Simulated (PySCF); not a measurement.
Gas-phase reaction: SnCl₂ + 2 ClF ⇌ SnCl₄ + 2 F

Computed with PySCF and rigid-rotor harmonic-oscillator thermochemistry at 1 bar. † marks an energy on the PBE0/def2-TZVP geometry and frequencies. MP2 and CCSD(T) freeze the core. Open shells (unrestricted): F (multiplicity 2); the rest are closed-shell singlets. Spin-orbit splitting is ignored; it lowers the true energy and changes the entropy of F. Sn: scalar-relativistic def2 core potential, no spin-orbit coupling. MP2 isn't extrapolated to the basis-set limit. CCSD(T) isn't extrapolated to the basis-set limit.

LDA/def2-TZVP† gives ΔH°(298 K) = 166 kJ.

Task: What do BLYP/def2-TZVP†, MP2/def2-SVP†, CCSD(T)/def2-TZVPP† give?

Result: BLYP/def2-TZVP†: 100 kJ; MP2/def2-SVP†: -103 kJ; CCSD(T)/def2-TZVPP†: -44 kJ. For scale, ΔH°(298 K) is 166 kJ at this level, -12 kJ at ωB97M-V/def2-TZVP†, and runs from -316 to 243 kJ over the 18 levels computed.
